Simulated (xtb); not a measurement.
C₂H₆Al₂Br₄, singlet, at a GFN2-xTB geometry (such geometries of metal compounds can be far from the true shape); xtb with GFN1-xTB.

Input for xtb:
```
$ xtb mol.xyz --gfn 1 --grad --json

# file mol.xyz
14

Al     1.27850792    -0.00224557    -0.01750719
Al    -1.28033339     0.00212614     0.07109735
C     -0.00008614     1.78419474    -0.02789524
H      0.87773782     2.28582649     0.42987077
H     -0.84316632     2.28607230     0.49095091
H     -0.03672415     2.16024312    -1.06329595
Br     2.47852280    -0.00103368     1.88352487
Br     2.24117416    -0.00206595    -2.04753026
C     -0.00806827    -1.78449920    -0.02022255
H     -0.88134148    -2.27802644     0.45638156
H      0.84042590    -2.28972051     0.48478620
H      0.00118816    -2.16567511    -1.05435175
Br    -2.34405030     0.00780940     2.05132610
Br    -2.37237413    -0.00457666    -1.89167234
```

The log (banner, timings and long lists left out):

```
   ID    Z sym.   atoms
    1   13 Al     1, 2
    2    6 C      3, 9
    3    1 H      4-6, 10-12
    4   35 Br     7, 8, 13, 14

           -------------------------------------------------
          |                Calculation Setup                |
           -------------------------------------------------

           -------------------------------------------------
          |                 G F N 1 - x T B                 |
           -------------------------------------------------

          ...................................................
          :                      SETUP                      :
          :.................................................:
          :  # basis functions                  80          :
          :  # atomic orbitals                  74          :
          :  # shells                           34          :
          :  # electrons                        48          :
          :  # halogen bonds                     0          :
          :  max. iterations                   250          :
          :  Hamiltonian                  GFN1-xTB          :
          :  restarted?                      false          :
          :  GBSA solvation                  false          :
          :  PC potential                    false          :
          :  electronic temp.          300.0000000     K    :
          :  accuracy                    1.0000000          :
          :  -> integral cutoff          0.2500000E+02      :
          :  -> integral neglect         0.1000000E-07      :
          :  -> SCF convergence          0.1000000E-05 Eh   :
          :  -> wf. convergence          0.2000000E-04 e    :
          :  Broyden damping             0.4000000          :
          :  net charge                          0          :
          :  unpaired electrons                  0          :
          ...................................................

 iter      E             dE          RMSdq      gap      omega  full diag
   1    -25.7756914 -0.257757E+02  0.730E+00    3.95       0.0  T
   2    -25.9027572 -0.127066E+00  0.451E+00    3.26       1.0  T
   3    -25.9248247 -0.220676E-01  0.239E+00    4.02       1.0  T
   4    -25.9551030 -0.302782E-01  0.152E-01    3.70       1.0  T
   5    -25.9552348 -0.131807E-03  0.451E-02    3.70       1.0  T
   6    -25.9552366 -0.185114E-05  0.136E-02    3.70       2.0  T
   7    -25.9552434 -0.678238E-05  0.112E-03    3.70      24.0  T
   8    -25.9552434  0.173517E-08  0.768E-04    3.70      34.8  T
   9    -25.9552434 -0.401021E-08  0.283E-04    3.70      94.6  T
  10    -25.9552434 -0.915414E-09  0.151E-05    3.70    1767.5  T
  11    -25.9552434 -0.255795E-11  0.511E-06    3.70    5234.7  T

   *** convergence criteria satisfied after 11 iterations ***

         :::::::::::::::::::::::::::::::::::::::::::::::::::::
         ::                     SUMMARY                     ::
         :::::::::::::::::::::::::::::::::::::::::::::::::::::
         :: total energy             -25.806845549161 Eh    ::
         :: gradient norm              0.054582516594 Eh/a0 ::
         :: HOMO-LUMO gap              3.702473225799 eV    ::
         ::.................................................::
         :: SCC energy               -25.955243412668 Eh    ::
         :: -> electrostatic           0.008787369119 Eh    ::
         :: repulsion energy           0.158921438848 Eh    ::
         :: dispersion energy         -0.010523575342 Eh    ::
         :: halogen bond corr.         0.000000000000 Eh    ::
         :: add. restraining           0.000000000000 Eh    ::
         :: total charge               0.000000000000 e     ::
         :::::::::::::::::::::::::::::::::::::::::::::::::::::

           -------------------------------------------------
          |                Property Printout                |
           -------------------------------------------------

    * Orbital Energies and Occupations

[...]
        22        2.0000           -0.4407537             -11.9935
        23        2.0000           -0.4359736             -11.8634
        24        2.0000           -0.4046727             -11.0117 (HOMO)
        25                         -0.2686093              -7.3092 (LUMO)
        26                         -0.2401369              -6.5345
        27                         -0.1423626              -3.8739
        28                         -0.1400485              -3.8109
        29                         -0.1282428              -3.4897
        30                         -0.1243297              -3.3832
        31                         -0.1157633              -3.1501
        32                         -0.1134457              -3.0870
        33                         -0.1112024              -3.0260
        34                         -0.1084741              -2.9517
        35                         -0.1043631              -2.8399
       ...                                ...                  ...
        74                          1.9437551              52.8923
      -------------------------------------------------------------
                  HL-Gap            0.1360634 Eh            3.7025 eV
             Fermi-level           -0.3366410 Eh           -9.1605 eV

  Mulliken/CM5 charges         n(s)   n(p)   n(d)
     1Al    0.26397  0.07330   1.029  1.089  0.617
     2Al    0.26343  0.07181   1.028  1.091  0.618
     3C    -0.24767 -0.35243   1.046  3.202  0.000
     4H     0.06097  0.11947   0.939  0.000  0.000
     5H     0.06095  0.11952   0.939  0.000  0.000
     6H     0.04870  0.10449   0.951  0.000  0.000
     7Br   -0.09448 -0.03325   1.883  5.231 -0.020
     8Br   -0.09202 -0.03028   1.883  5.229 -0.020
     9C    -0.24767 -0.35243   1.046  3.202  0.000
    10H     0.06175  0.12066   0.938  0.000  0.000
    11H     0.06015  0.11833   0.940  0.000  0.000
    12H     0.04876  0.10454   0.951  0.000  0.000
    13Br   -0.09463 -0.03336   1.883  5.231 -0.020
    14Br   -0.09221 -0.03036   1.883  5.229 -0.020

Wiberg/Mayer (AO) data.
largest (>0.10) Wiberg bond orders for each atom

 ---------------------------------------------------------------------------
     #   Z sym  total        # sym  WBO       # sym  WBO       # sym  WBO
 ---------------------------------------------------------------------------
     1  13 Al   3.926 --     8 Br   1.299     7 Br   1.286     3 C    0.436
                             9 C    0.436     2 Al   0.296
     2  13 Al   3.929 --    14 Br   1.300    13 Br   1.286     9 C    0.437
                             3 C    0.436     1 Al   0.296
     3   6 C    3.896 --     6 H    0.940     4 H    0.901     5 H    0.901
                             1 Al   0.436     2 Al   0.436     9 C    0.160
     4   1 H    1.001 --     3 C    0.901
     5   1 H    1.001 --     3 C    0.901
     6   1 H    0.999 --     3 C    0.940
     7  35 Br   1.429 --     1 Al   1.286
     8  35 Br   1.429 --     1 Al   1.299
     9   6 C    3.896 --    12 H    0.940    11 H    0.904    10 H    0.898
                             2 Al   0.437     1 Al   0.436     3 C    0.160
    10   1 H    1.001 --     9 C    0.898
    11   1 H    1.000 --     9 C    0.904
    12   1 H    0.999 --     9 C    0.940
    13  35 Br   1.429 --     2 Al   1.286
    14  35 Br   1.429 --     2 Al   1.300
 ---------------------------------------------------------------------------

Topologies differ in total number of bonds
Writing topology from bond orders to xtbtopo.mol

 dipole moment from electron density (au)
     X       Y       Z
  -0.0102  -0.0004   0.1174  total (Debye):    0.300

           -------------------------------------------------
          | TOTAL ENERGY              -25.806845549161 Eh   |
          | GRADIENT NORM               0.054582516594 Eh/α |
          | HOMO-LUMO GAP               3.702473225799 eV   |
           -------------------------------------------------

normal termination of xtb
```
